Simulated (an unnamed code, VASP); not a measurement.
# Cross-check of TaTi3N4 (random alloy of the rock-salt TiN-TaN line, x = 0.25) between VASP and the unnamed code

One calculation is typed for both programs; each brings its own data sets. How far apart do they land? Of the first pair: The structure shown is the start of the unnamed-code relaxation below; VASP solves that cell, so the two are compared at the walk's first step.

Method: plane waves, with VASP 6.6.1 beside it; PBE, in the unnamed code.

## 1. The starting structure

The cell holds 64 atoms: 24 Ti, 32 N and 8 Ta. Cell: a = 8.585 Å, b = 8.585 Å, c = 8.585 Å, α = 90.0°, β = 90.0°, γ = 90.0°. It derives from TiN (rock-salt TiN-TaN), repeated 2×2×2. Rock-salt TiN-TaN: 64 atoms, 8 of 32 Ti sites given to Ta at random, cell and internal coordinates interpolated linearly between the end members (Vegard's rule); (so at first; earlier steps may have moved the atoms), displaced by a Gaussian of 0.02 A. Lattice constants are starting values near those of PBE.

Coordinates:

```cif
data_structure
_symmetry_space_group_name_H-M 'P 1'
_symmetry_Int_Tables_number 1
_cell_length_a 8.5850
_cell_length_b 8.5850
_cell_length_c 8.5850
_cell_angle_alpha 90.000
_cell_angle_beta 90.000
_cell_angle_gamma 90.000
_cell_volume 632.73
loop_
_atom_site_label
_atom_site_type_symbol
_atom_site_fract_x
_atom_site_fract_y
_atom_site_fract_z
_atom_site_occupancy
Ti1 Ti 0.00379 0.99857 0.99877 1
Ti2 Ti 0.00407 0.24824 0.25074 1
Ti3 Ti 0.24925 0.99911 0.25264 1
Ti4 Ti 0.25010 0.25136 0.99744 1
Ti5 Ti 0.99839 0.24909 0.74840 1
Ti6 Ti 0.24740 0.00055 0.75387 1
Ti7 Ti 0.24826 0.25394 0.50012 1
Ti8 Ti 0.00028 0.50144 0.00070 1
Ti9 Ti 0.24824 0.50292 0.25119 1
Ti10 Ti 0.25264 0.75354 0.00509 1
Ti11 Ti 0.25046 0.50028 0.74844 1
Ti12 Ti 0.49920 0.00010 0.99856 1
Ti13 Ti 0.50094 0.25138 0.24745 1
Ti14 Ti 0.74938 0.00008 0.24680 1
Ti15 Ti 0.75082 0.24694 0.99991 1
Ti16 Ti 0.49994 0.99819 0.50297 1
Ti17 Ti 0.50379 0.25079 0.74721 1
Ti18 Ti 0.74713 0.00128 0.75185 1
Ti19 Ti 0.75187 0.25011 0.49957 1
Ti20 Ti 0.50123 0.50031 0.00017 1
Ti21 Ti 0.49928 0.74433 0.25242 1
Ti22 Ti 0.75058 0.74931 0.00115 1
Ti23 Ti 0.74704 0.50073 0.75117 1
Ti24 Ti 0.75131 0.75056 0.50065 1
N25 N 0.24750 0.00202 0.99464 1
N26 N 0.24942 0.25341 0.24520 1
N27 N 0.99744 0.99960 0.24796 1
N28 N 0.00267 0.25210 0.00116 1
N29 N 0.24782 0.99938 0.50123 1
N30 N 0.24803 0.24844 0.74997 1
N31 N 0.00174 0.99955 0.74793 1
N32 N 0.99852 0.25044 0.50489 1
N33 N 0.24918 0.49734 0.99918 1
N34 N 0.25217 0.75067 0.25206 1
N35 N 0.99931 0.50114 0.24982 1
N36 N 0.99675 0.74664 0.99882 1
N37 N 0.24529 0.49929 0.50193 1
N38 N 0.24953 0.75043 0.75096 1
N39 N 0.00089 0.50028 0.75263 1
N40 N 0.99851 0.75098 0.50017 1
N41 N 0.75162 0.99896 0.00285 1
N42 N 0.75039 0.25173 0.24778 1
N43 N 0.50073 0.00197 0.24800 1
N44 N 0.49624 0.25262 0.00096 1
N45 N 0.75458 0.99567 0.50288 1
N46 N 0.75201 0.24957 0.74858 1
N47 N 0.49856 0.00121 0.74733 1
N48 N 0.49976 0.25202 0.50175 1
N49 N 0.75144 0.50054 0.00158 1
N50 N 0.75508 0.75103 0.24977 1
N51 N 0.49739 0.49880 0.24768 1
N52 N 0.49959 0.75230 0.00050 1
N53 N 0.75210 0.50589 0.49942 1
N54 N 0.74933 0.75158 0.74925 1
N55 N 0.50301 0.49974 0.74856 1
N56 N 0.49983 0.75270 0.50086 1
Ta57 Ta 0.00210 0.99842 0.49971 1
Ta58 Ta 0.99951 0.75137 0.25195 1
Ta59 Ta 0.00037 0.50204 0.50075 1
Ta60 Ta 0.00054 0.75178 0.74948 1
Ta61 Ta 0.25279 0.75043 0.49913 1
Ta62 Ta 0.74968 0.49972 0.25004 1
Ta63 Ta 0.50510 0.49559 0.49849 1
Ta64 Ta 0.50010 0.74947 0.75310 1
```

## 2. The unnamed code: relaxation, PBE

The unnamed code runs on its default PAW (the set named soft_2) files.

The two programs are compared at the cell with which this relaxation starts, whose forces are those of its first step.

input.yaml reads:

```yaml
crystal:
  lattice:
    - [8.585, 0.0, 0.0]
    - [0.0, 8.585, 0.0]
    - [0.0, 0.0, 8.585]
  atoms:
    - { symbol: Ti, position: [0.00378, 0.99857, 0.99877] }
    - { symbol: "N", position: [0.2475, 0.00202, 0.99464] }
    - { symbol: Ti, position: [0.00406, 0.24823, 0.25074] }
    - { symbol: "N", position: [0.24942, 0.25341, 0.2452] }
    - { symbol: Ti, position: [0.24925, 0.99911, 0.25264] }
    - { symbol: "N", position: [0.99744, 0.9996, 0.24795] }
    - { symbol: Ti, position: [0.2501, 0.25136, 0.99744] }
    - { symbol: "N", position: [0.00267, 0.2521, 0.00117] }
    - { symbol: Ta, position: [0.0021, 0.99841, 0.49971] }
    - { symbol: "N", position: [0.24782, 0.99938, 0.50124] }
    - { symbol: Ti, position: [0.99839, 0.24908, 0.7484] }
    - { symbol: "N", position: [0.24803, 0.24844, 0.74997] }
    - { symbol: Ti, position: [0.2474, 0.00055, 0.75387] }
    - { symbol: "N", position: [0.00173, 0.99955, 0.74793] }
    - { symbol: Ti, position: [0.24826, 0.25394, 0.50012] }
    - { symbol: "N", position: [0.99852, 0.25044, 0.50489] }
    - { symbol: Ti, position: [0.00028, 0.50144, 0.0007] }
    - { symbol: "N", position: [0.24918, 0.49734, 0.99919] }
    - { symbol: Ta, position: [0.99951, 0.75137, 0.25195] }
    - { symbol: "N", position: [0.25217, 0.75067, 0.25206] }
    - { symbol: Ti, position: [0.24824, 0.50292, 0.25119] }
    - { symbol: "N", position: [0.99931, 0.50114, 0.24982] }
    - { symbol: Ti, position: [0.25264, 0.75354, 0.00509] }
    - { symbol: "N", position: [0.99675, 0.74664, 0.99882] }
    - { symbol: Ta, position: [0.00037, 0.50204, 0.50074] }
    - { symbol: "N", position: [0.24529, 0.49929, 0.50193] }
    - { symbol: Ta, position: [0.00054, 0.75178, 0.74948] }
    - { symbol: "N", position: [0.24953, 0.75043, 0.75096] }
    - { symbol: Ti, position: [0.25046, 0.50028, 0.74844] }
    - { symbol: "N", position: [0.00088, 0.50028, 0.75263] }
    - { symbol: Ta, position: [0.25279, 0.75043, 0.49913] }
    - { symbol: "N", position: [0.99851, 0.75099, 0.50018] }
    - { symbol: Ti, position: [0.4992, 0.0001, 0.99856] }
    - { symbol: "N", position: [0.75163, 0.99896, 0.00285] }
    - { symbol: Ti, position: [0.50094, 0.25138, 0.24745] }
    - { symbol: "N", position: [0.75039, 0.25173, 0.24778] }
    - { symbol: Ti, position: [0.74938, 8.0e-05, 0.2468] }
    - { symbol: "N", position: [0.50073, 0.00197, 0.248] }
    - { symbol: Ti, position: [0.75082, 0.24694, 0.99991] }
    - { symbol: "N", position: [0.49624, 0.25261, 0.00095] }
    - { symbol: Ti, position: [0.49994, 0.99819, 0.50297] }
    - { symbol: "N", position: [0.75458, 0.99567, 0.50288] }
    - { symbol: Ti, position: [0.50379, 0.25079, 0.74721] }
    - { symbol: "N", position: [0.75201, 0.24958, 0.74859] }
    - { symbol: Ti, position: [0.74713, 0.00128, 0.75185] }
    - { symbol: "N", position: [0.49855, 0.00121, 0.74733] }
    - { symbol: Ti, position: [0.75187, 0.25011, 0.49957] }
    - { symbol: "N", position: [0.49976, 0.25202, 0.50175] }
    - { symbol: Ti, position: [0.50123, 0.50032, 0.00018] }
    - { symbol: "N", position: [0.75144, 0.50054, 0.00159] }
    - { symbol: Ti, position: [0.49928, 0.74433, 0.25242] }
    - { symbol: "N", position: [0.75509, 0.75103, 0.24977] }
    - { symbol: Ta, position: [0.74968, 0.49972, 0.25004] }
    - { symbol: "N", position: [0.49739, 0.4988, 0.24768] }
    - { symbol: Ti, position: [0.75058, 0.74931, 0.00115] }
    - { symbol: "N", position: [0.49959, 0.7523, 0.0005] }
    - { symbol: Ta, position: [0.5051, 0.49558, 0.49849] }
    - { symbol: "N", position: [0.7521, 0.50589, 0.49942] }
    - { symbol: Ta, position: [0.5001, 0.74947, 0.7531] }
    - { symbol: "N", position: [0.74933, 0.75158, 0.74925] }
    - { symbol: Ti, position: [0.74704, 0.50073, 0.75117] }
    - { symbol: "N", position: [0.50301, 0.49974, 0.74856] }
    - { symbol: Ti, position: [0.75131, 0.75056, 0.50065] }
    - { symbol: "N", position: [0.49983, 0.7527, 0.50086] }
kpoints:
  mp_grid: { grid: [2, 2, 2] }
hamiltonian:
  xc: pbe
scf:
  occupations: { method: gaussian, width: 0.025 }
output:
  forces: true
relax:
  f_tol: 0.05
  max_steps: 150
  cell: {}
```

Command:

```sh
dft run input.yaml --threads 4 --pin off --max-ram 8192MiB --backend cpu --events-out ev --progress --plain --runs-dir out
```

Numbers of over 12 decimals in the logs are rounded to 6 here.

The program printed:

```text
Engine: dft, aarch64-unknown-linux-gnu
Pseudopotentials: kind: paw
Pseudopotential: Ti, paw, valence charge 12, recommended cutoff 420 eV (normal), Ti.paw
Pseudopotential: N, paw, valence charge 5, recommended cutoff 420 eV (normal), N.paw
Pseudopotential: Ta, paw, valence charge 13, recommended cutoff 420 eV (normal), Ta.paw
Functional definition: PBE
  parameter kappa = 0.804
  parameter beta = 0.066725
  exchange = pbe_x(kappa = kappa, mu = beta*pi^2/3)
  correlation = pbe_c(beta = beta)
Crystal: 64 atoms, lattice volume = 632.734 Å³
Basis set: ecut = 420 eV, 12293 PW (Γ), exchange–correlation on 120×120×120 points (8 copies of the dense FFT grid, shifted against one another)
Bands: 340, of which v1, the nominal top of the filled ones, is band 276 counted from 1 (275 counted from 0)
Symmetry: 1 space group operations
Space group: P1 (ITA 1), of the structure as read, at distance tolerance 8.6e-5 Å
k-points: 8
Non-local potential: Ti, projectors of the file, l = 0: 3, l = 1: 2, l = 2: 3, l = 3: 1
Non-local potential: N, projectors of the file, l = 0: 2, l = 1: 2, l = 2: 1
Non-local potential: Ta, projectors of the file, l = 0: 3, l = 1: 2, l = 2: 2, l = 3: 1
PAW form: soft (Blöchl's): semilocal exchange-correlation on the pseudo side does not see the compensation charge
PAW one-centre angular grid: Ti, 590 points (default); XC on 64 Gauss nodes
PAW one-centre angular grid: N, 110 points (default); XC on 64 Gauss nodes
PAW one-centre angular grid: Ta, 590 points (default); XC on 64 Gauss nodes
Initial density: superposition of atomic densities (neutral atoms: chi_scale 0, normalization atom), corrected by the library's trained network
Initial wavefunctions: pseudopotential atomic-orbital guess
Functional: x = pbe(κ = 0.804, μ = 0.219515), c = pbe(β = 0.066725)
SCF iter   1: F=—  HF=-151835.752902 eV  |F-HF|=—  |Δ(HF+E_count)|=         —  Δρ=5.14e-3  dr2=6.06e-1  ethr=1.77e-3  ⟨swp⟩=4.9  Hψ=9921  notcnv=0  defer=56
preconditioner: auto → Resta (q_TF=auto, 2.667 Å⁻¹)  ε∞=9.7  [insulator: Δε(μ)=0.047 eV  Ē_g=8.609 eV  σ=0.025 eV  W_gap=0.81  n_scr=202 (ndim 8)  ℏωp=25.4 eV  f_vac=0.000  D(μ)=6.84/eV (n_scr^D=26)  ε∞_Penn≈9.7]
SCF iter   2: F=—  HF=-151835.715063 eV  |F-HF|=—  |Δ(HF+E_count)|=   3.78e-2  Δρ=2.37e-3  dr2=1.32e-1  ethr=1.10e-4  ⟨swp⟩=1.2  Hψ=3137  notcnv=0  defer=284
SCF iter   3: F=—  HF=-151835.707131 eV  |F-HF|=—  |Δ(HF+E_count)|=   7.93e-3  Δρ=4.11e-4  dr2=1.60e-3  ethr=2.39e-5  ⟨swp⟩=2.0  Hψ=2548  notcnv=0  defer=425
SCF iter   4: F=—  HF=-151835.707061 eV  |F-HF|=—  |Δ(HF+E_count)|=   6.97e-5  Δρ=1.50e-4  dr2=1.22e-4  ethr=2.89e-7  ⟨swp⟩=2.0  Hψ=3217  notcnv=0  defer=425
SCF iter   5: F=—  HF=-151835.707047 eV  |F-HF|=—  |Δ(HF+E_count)|=   1.39e-5  Δρ=2.81e-5  dr2=5.83e-6  ethr=2.20e-8  ⟨swp⟩=2.0  Hψ=3227  notcnv=0  defer=425
SCF iter   6: F=—  HF=-151835.702912 eV  |F-HF|=—  |Δ(HF+E_count)|=   4.13e-3  Δρ=2.35e-5  dr2=2.34e-6  ethr=1.06e-9  ⟨swp⟩=3.0  Hψ=4932  notcnv=0  defer=428
SCF iter   7: F=—  HF=-151835.702913 eV  |F-HF|=—  |Δ(HF+E_count)|=   5.70e-7  Δρ=5.85e-6  dr2=1.30e-7  ethr=4.24e-10  ⟨swp⟩=2.0  Hψ=3297  notcnv=0  defer=428
SCF iter   8: F=-151835.702913 eV  HF=-151835.702913 eV  |F-HF|=1.15e-8  |Δ(HF+E_count)|=   3.61e-9  Δρ=1.51e-6  dr2=1.43e-8  ethr=1.81e-11  ⟨swp⟩=4.0  Hψ=8238  notcnv=0
SCF 1 converged in 8 iterations: F = -151835.702913 eV  dr2 = 1.43e-8
  greatest PAW one-centre occupation: 0.999 electrons in one spin orbital (limit 2), on the Ta atom at site 30 (counted from 0), in its partial waves of l = 0
relax step   1: F+E_penalty+E_count = -151835.70291301 eV  Δ(F+E_penalty+E_count) = +0.000e0 eV  max|allowed force component| = 1.249e0 eV/Å  Δτ_max = 0.0000 Å  P = +1.409 GPa  Ω = 632.734 Å³  (8 SCF iters, dr2 threshold 1.00e-7 eV, accepted)
Crystal: 64 atoms, lattice volume = 634.809 Å³
Basis set: ecut = 420 eV, 12533 PW (Γ), exchange–correlation on 120×120×120 points (8 copies of the dense FFT grid, shifted against one another)
Initial density: handed on by an earlier stage of this run
Initial wavefunctions: those handed on with the density
iter 1 solved again at ethr=2.93e-4 eV; its pass at ethr=3.10e-3 eV (dr2=1.62e0 eV) is discarded
SCF iter   1: F=—  HF=-151836.845732 eV  |F-HF|=—  |Δ(HF+E_count)|=         —  Δρ=8.27e-3  dr2=1.62e0  ethr=2.93e-4  ⟨swp⟩=6.6  Hψ=11110  notcnv=0  defer=10
preconditioner: auto → Kerker (q_TF=auto, 2.665 Å⁻¹)  [metal: Δε(μ)=0.010 eV  Ē_g=8.587 eV  σ=0.025 eV  W_gap=0.23  n_scr=202 (ndim 8)  ℏωp=25.4 eV  f_vac=0.000  D(μ)=12.88/eV (n_scr^D=80)]
SCF iter   2: F=—  HF=-151836.754056 eV  |F-HF|=—  |Δ(HF+E_count)|=   9.17e-2  Δρ=4.39e-3  dr2=6.32e-1  ethr=2.93e-4  ⟨swp⟩=3.4  Hψ=3233  notcnv=0  defer=74
SCF iter   3: F=—  HF=-151836.692943 eV  |F-HF|=—  |Δ(HF+E_count)|=   6.11e-2  Δρ=8.98e-4  dr2=3.37e-2  ethr=1.14e-4  ⟨swp⟩=4.8  Hψ=3412  notcnv=0  defer=212
[...]
atom  12  N      0.00036179    -0.00029155     0.00027184
  atom  13  Ti    -0.00096945     0.00078729     0.00061548
  atom  14  N      0.00027692    -0.00001970     0.00086178
  atom  15  Ti    -0.00011467    -0.00048807     0.00010586
  atom  16  N     -0.00013857    -0.00028054     0.00015702
  atom  17  Ti    -0.00102162    -0.00033623    -0.00045458
  atom  18  N      0.00018581    -0.00052345     0.00079209
  atom  19  Ta    -0.00020228    -0.00039670     0.00110467
  atom  20  N      0.00112441    -0.00042064    -0.00046685
  atom  21  Ti    -0.00010954    -0.00027374    -0.00082558
  atom  22  N      0.00008135    -0.00017385    -0.00014755
  atom  23  Ti     0.00006467     0.00039748    -0.00034906
  atom  24  N      0.00036182     0.00075454    -0.00013331
  atom  25  Ta     0.00008918     0.00023557     0.00074007
  atom  26  N      0.00067224     0.00001007    -0.00052622
  atom  27  Ta    -0.00045037    -0.00084782    -0.00084847
  atom  28  N      0.00074676     0.00018374     0.00027825
  atom  29  Ti    -0.00034990    -0.00090217     0.00041460
  atom  30  N      0.00050417     0.00028983     0.00040579
  atom  31  Ta    -0.00158231     0.00108834    -0.00058622
  atom  32  N     -0.00065072    -0.00011833     0.00034904
  atom  33  Ti     0.00051568    -0.00019725    -0.00027938
  atom  34  N     -0.00030339     0.00106527    -0.00019125
  atom  35  Ti    -0.00018291    -0.00068464     0.00011659
[...]
atom  57  Ta     0.00003785     0.00063217     0.00160871
  atom  58  N     -0.00058407     0.00009886     0.00020416
  atom  59  Ta     0.00053940    -0.00073884    -0.00114674
  atom  60  N     -0.00105569     0.00020494     0.00036247
  atom  61  Ti     0.00010927    -0.00118828    -0.00057701
  atom  62  N     -0.00027841     0.00064783     0.00035103
  atom  63  Ti     0.00156849    -0.00067535    -0.00107619
  atom  64  N      0.00051007    -0.00069637     0.00019232
  max |Σ_I F_I| component: 1.66e-5 eV/Å
--- Stress (GPa, compression-positive) ---
       -0.017260      -0.000273      -0.000681
       -0.000273       0.013439      -0.001751
       -0.000681      -0.001751       0.003567
  P = ⅓ Tr σ = -0.0001 GPa (-0.001 kbar)
--- Relaxed structure (5 steps of the walk, 5 accepted, 1 SCFs on fresh bases) ---
  F+E_penalty+E_count = -151836.92126916 eV   max|allowed force component| = 1.609e-3 eV/Å   (the final SCF, on the basis selected at the relaxed cell)
  cell:  # Å, volume = 633.5058 Å³
    - [8.589305, 6.079319644147168e-5, -0.000975732]
    - [6.079319644147168e-5, 8.588795, -0.000711063]
    - [-0.000975732, -0.000711063, 8.587372]
  atoms:
    - { symbol: Ti, position: [0.000343705, 1.004727, 1.000104] }
    - { symbol: N, position: [0.250998, 0.00121563, 1.000016] }
    - { symbol: Ti, position: [0.00208894, 0.248421, 0.245370] }
    - { symbol: N, position: [0.250911, 0.249779, 0.249143] }
    - { symbol: Ti, position: [0.254010, 1.004918, 0.245469] }
    - { symbol: N, position: [1.000638, 1.003015, 0.247269] }
    - { symbol: Ti, position: [0.251157, 0.249242, 1.000112] }
    - { symbol: N, position: [0.000165565, 0.249898, 0.000115608] }
    - { symbol: Ta, position: [-0.00153664, 1.004936, 0.500042] }
    - { symbol: N, position: [0.252683, 1.002712, 0.500189] }
    - { symbol: Ti, position: [1.000330, 0.249505, 0.754772] }
    - { symbol: N, position: [0.250556, 0.250008, 0.751100] }
    - { symbol: Ti, position: [0.252299, 0.00608049, 0.754817] }
    - { symbol: N, position: [0.000327104, 1.003192, 0.752909] }
    - { symbol: Ti, position: [0.252519, 0.247806, 0.500201] }
    - { symbol: N, position: [0.999824, 0.250091, 0.500068] }
    - { symbol: Ti, position: [0.00229149, 0.495470, -0.00123003] }
    - { symbol: N, position: [0.250641, 0.499221, 0.999808] }
    - { symbol: Ta, position: [0.999889, 0.751927, 0.245159] }
    - { symbol: N, position: [0.252783, 0.750712, 0.247546] }
    - { symbol: Ti, position: [0.252575, 0.495314, 0.244058] }
    - { symbol: N, position: [1.003433, 0.497134, 0.246929] }
    - { symbol: Ti, position: [0.252518, 0.751241, 0.0017593] }
    - { symbol: N, position: [0.999884, 0.750481, 1.000142] }
    - { symbol: Ta, position: [3.4086419471384696e-5, 0.495164, 0.501379] }
    - { symbol: N, position: [0.250184, 0.497708, 0.500613] }
    - { symbol: Ta, position: [-0.00147325, 0.750759, 0.754822] }
    - { symbol: N, position: [0.250216, 0.750192, 0.752588] }
    - { symbol: Ti, position: [0.250907, 0.493725, 0.756442] }
    - { symbol: N, position: [0.000566515, 0.497140, 0.753005] }
    - { symbol: Ta, position: [0.252863, 0.752785, 0.498272] }
    - { symbol: N, position: [0.996212, 0.750125, 0.499867] }
    - { symbol: Ti, position: [0.500119, 0.00331655, 1.001514] }
    - { symbol: N, position: [0.749448, 1.001083, -0.000161627] }
    - { symbol: Ti, position: [0.498530, 0.246920, 0.247072] }
    - { symbol: N, position: [0.749613, 0.248243, 0.249569] }
    - { symbol: Ti, position: [0.746593, 0.00381817, 0.246804] }
    - { symbol: N, position: [0.499880, 0.00145284, 0.248781] }
    - { symbol: Ti, position: [0.749283, 0.248035, 0.998684] }
    - { symbol: N, position: [0.500309, 0.249639, 0.000414702] }
    - { symbol: Ti, position: [0.502126, 1.004757, 0.498422] }
    - { symbol: N, position: [0.747941, 1.000982, 0.500426] }
    - { symbol: Ti, position: [0.500054, 0.248049, 0.753010] }
    - { symbol: N, position: [0.749818, 0.249842, 0.750878] }
    - { symbol: Ti, position: [0.748161, 0.00501657, 0.753561] }
    - { symbol: N, position: [0.500063, 0.00286123, 0.751311] }
    - { symbol: Ti, position: [0.747688, 0.247130, 0.502007] }
    - { symbol: N, position: [0.500463, 0.248242, 0.499761] }
    - { symbol: Ti, position: [0.498342, 0.497304, -0.00011803] }
    - { symbol: N, position: [0.749870, 0.499710, -0.00187969] }
    - { symbol: Ti, position: [0.500552, 0.754294, 0.245474] }
    - { symbol: N, position: [0.747605, 0.753051, 0.249740] }
    - { symbol: Ta, position: [0.748586, 0.497451, 0.246120] }
    - { symbol: N, position: [0.497723, 0.499399, 0.247140] }
    - { symbol: Ti, position: [0.747731, 0.753023, 0.00051509] }
    - { symbol: N, position: [0.500427, 0.750991, 0.00201921] }
    - { symbol: Ta, position: [0.500353, 0.496854, 0.500297] }
    - { symbol: N, position: [0.750159, 0.500283, 0.503369] }
    - { symbol: Ta, position: [0.501604, 0.752260, 0.753327] }
    - { symbol: N, position: [0.750002, 0.750618, 0.750359] }
    - { symbol: Ti, position: [0.749558, 0.495152, 0.755579] }
    - { symbol: N, position: [0.499804, 0.497275, 0.753100] }
    - { symbol: Ti, position: [0.746046, 0.754758, 0.499576] }
    - { symbol: N, position: [0.502694, 0.753538, 0.496743] }
```

The job ended after 3.4 min (4 threads of Arm Neoverse V2, shared host; peak memory 4.9 GiB).

(Continued in part 2 of 2.)

[Lines on the potential files, build, host, timing and source positions are cut from VASP's logs without a mark.]

[Logs are printed without paths, hosts, clocks, repeated set-up lines and the standing remarks that a program may print on its own settings, such as how far it seeks lower states.]

[Hosts, paths, dates, database ids (printed as entryN), source tags and the programs' standing remarks are cut or masked in the printed files.]

[VASP runs that did not converge can be left out without a line of their own.]
